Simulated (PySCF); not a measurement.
C3H7FOSi, SMILES F[C@@H](C=O)[SiH2]C.

Geometry: PBE-D3(BJ)/def2-SVP. The structure was generated by enumeration; whether it is a known compound was not checked. Other conformers were not sampled.

Two levels are set side by side: TDA-PBE/def2-SVPD (PySCF) and TDA-CAM-B3LYP/def2-SVPD (PySCF). Vertical, same geometry. The lowest singlet is HOMO→LUMO 100 % with PBE and HOMO→LUMO 93 % with the other functional; states are paired by order. Differences are taken from unrounded values.

```
quantity                               TDA-CAM-B3LYP
-------------------------------------  -------------
lowest singlet excitation (eV)                  4.25
lowest triplet excitation (TDA) (eV)            3.65
first bright state (f over 0.05) (eV)           6.95
its oscillator strength                         0.16
```

Task: What does TDA-PBE give, and how far is it from TDA-CAM-B3LYP? (Estimate from the structure and the level; the computed values follow.)

Result: 
| quantity | TDA-PBE | TDA-PBE minus TDA-CAM-B3LYP |
|---|---|---|
| lowest singlet excitation (eV) | 4.02 | -0.23 |
| lowest triplet excitation (TDA) (eV) | 3.42 | -0.23 |
| first bright state (f over 0.05) (eV) | 5.65 | -1.30 |
| its oscillator strength | 0.05 | -0.11 |

Functionals without exact exchange tend to place singlet excitations lower, as here. Differences between two approximate levels are no errors against the true value.

Rough cost on one machine, each run with all the roots and properties that it gave: TDA-CAM-B3LYP against TDA-PBE about 6 times.
